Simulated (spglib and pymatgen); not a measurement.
Space group Pm-3m (No. 221); a = 4.9775 Å, b = 4.9775 Å, c = 4.9775 Å, α = 90.00°, β = 90.00°, γ = 90.00°

| atom | site | symmetry | x | y | z |
|---|---|---|---|---|---|
| La | 3c | 4/mm.m | 0.0000 | 0.5000 | 0.5000 |
| Al | 1a | m-3m | 0.0000 | 0.0000 | 0.0000 |

All Al atoms are moved by 0.15 Å along [111], the rest is kept.

Q: What space group results, and how do the sites split?

A: Trigonal, point group 3m (order 6, from 48), Pearson symbol hR4. Geometry alone; nothing is said of energy. Sites in one of the equivalent settings:

Space group R3m, hexagonal axes (No. 160); a = 7.039 Å, b = 7.039 Å, c = 8.621 Å, α = 90.00°, β = 90.00°, γ = 120.00°

```tsv
atom	site	symmetry	x	y	z
La	9b	.m	0.0000	0.5000	0.0000
Al	3a	3m	0.0000	0.0000	0.0174
```

The structure is the DFT-relaxed one (GGA, GGA+U or r2SCAN) of Materials Project entry mp-10889. (spglib and pymatgen; tolerance 0.01 Å.)
